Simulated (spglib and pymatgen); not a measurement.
## Mg₃MnTe₄ in P-4m2

```cif
data_Mg3MnTe4
_chemical_formula_sum 'Mg3 Mn1 Te4'
_space_group_name_H-M_alt 'P-4m2'
_space_group_IT_number 115
_space_group_name_Hall 'P -4 -2'
_cell_length_a 4.56791
_cell_length_b 4.56791
_cell_length_c 12.80435
_cell_angle_alpha 90.000
_cell_angle_beta 90.000
_cell_angle_gamma 90.000
loop_
_atom_site_label
_atom_site_type_symbol
_atom_site_symmetry_multiplicity
_atom_site_Wyckoff_symbol
_atom_site_fract_x
_atom_site_fract_y
_atom_site_fract_z
_atom_site_occupancy
Mg1 Mg 2 e 0.00000 0.00000 0.24602 1
Mg2 Mg 1 c 0.50000 0.50000 0.50000 1
Mn1 Mn 1 b 0.50000 0.50000 0.00000 1
Te1 Te 2 g 0.00000 0.50000 0.37272 1
Te2 Te 2 g 0.50000 0.00000 0.11987 1
```

Decompose the zone-centre vibrations into irreducible representations and say which are IR or Raman active.

Point group -42m, 8 atoms in the primitive cell, 24 modes. Γ = 3A1 + 5B2 + 8E. Acoustic: B2 + E. IR active: 4B2 + 7E. Raman active: 3A1 + 4B2 + 7E. Silent: none. (Labels as in phonopy's character tables, standard setting.)

Which tensor components does the point group allow?


| Item | Result |
|---|---|
| Point group | -42m |
| Centre of inversion | no |
| Chiral (Sohncke) group | no |
| Spontaneous polarisation | forbidden |
| Dielectric tensor | 2 independent; non-zero ε11, ε22, ε33 |
| Piezoelectric tensor | 2 independent; non-zero d15, d24, d31, d32 |
| Elastic tensor | 6 independent; non-zero C11, C12, C13, C22, C23, C33, C44, C55, C66 |

(Cartesian frame: a along x, b in the xy plane; Voigt indices.)

Structure: Materials Project mp-1222145, relaxed with DFT. Analysis: spglib and pymatgen, 0.01 Å.
